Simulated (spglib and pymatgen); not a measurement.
Simulated powder pattern, Cu Kα, λ = 1.54184 Å (kinematic, ideal powder, no thermal factors, no anomalous dispersion; the 14 strongest lines at most, above 1 %, up to 2θ = 90°):

| 2θ (°) | I/Imax (%) |
|---|---|
| 14.06 | 32 |
| 14.09 | 79 |
| 43.07 | 58 |
| 43.08 | 46 |
| 43.12 | 69 |
| 43.18 | 100 |
| 47.89 | 21 |
| 47.93 | 14 |
| 50.20 | 12 |
| 50.32 | 14 |
| 52.45 | 9.6 |
| 75.43 | 9.6 |
| 79.03 | 14 |
| 79.09 | 12 |

Q: To which candidate does the pattern belong?
(A) Mn5Al8, R3m, hexagonal axes (No. 160), a = b = 12.6015 Å, c = 7.6895 Å, α = β = 90.00°, γ = 120.00°
(B) AlP, P6₃mc (No. 186), a = b = 3.8635 Å, c = 6.3414 Å, α = β = 90.00°, γ = 120.00°
(C) Mn3Al10, P6₃/mmc (No. 194), a = b = 7.4986 Å, c = 7.8284 Å, α = β = 90.00°, γ = 120.00°
(D) Mn3Ge, Pm-3m (No. 221), a = b = c = 3.6515 Å, α = β = γ = 90.00°

A: A, Mn5Al8, R3m, hexagonal axes (No. 160), a = b = 12.6015 Å, c = 7.6895 Å, α = β = 90.00°, γ = 120.00°

Other candidates: Mn3Ge, DFT-relaxed, Materials Project mp-20139; Mn3Al10, DFT-relaxed, Materials Project mp-16511; AlP, DFT-relaxed, Materials Project mp-8880.

Structure: Materials Project mp-1194040, relaxed with DFT. (spglib and pymatgen; tolerance 0.01 Å.)
